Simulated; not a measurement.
B(All)(Cl)(H) (C3H6BCl), SMILES C=CCBCl.

Coordinates come from a ωB97X-D3(BJ)/def2-SVP optimisation. One conformer was computed; it need not be the lowest.

Two levels are set side by side: PBE/def2-SVPD and PBE0/def2-SVPD. Energy differences of separate SCF runs at the same geometry; the states with an electron removed or added have multiplicity 2 and 2. Differences are taken from unrounded values.

```json
[
 {"quantity": "vertical ionisation energy (eV)", "PBE0": "9.49"},
 {"quantity": "vertical singlet–triplet gap (eV)", "PBE0": "4.22"}
]
```

**Question.** What does PBE give, and how far is it from PBE0? (Estimate from the structure and the level; the computed values follow.)

**Answer.** 
```csv
quantity,PBE,PBE minus PBE0
vertical ionisation energy (eV),9.22,-0.27
vertical singlet–triplet gap (eV),4.15,-0.07
```
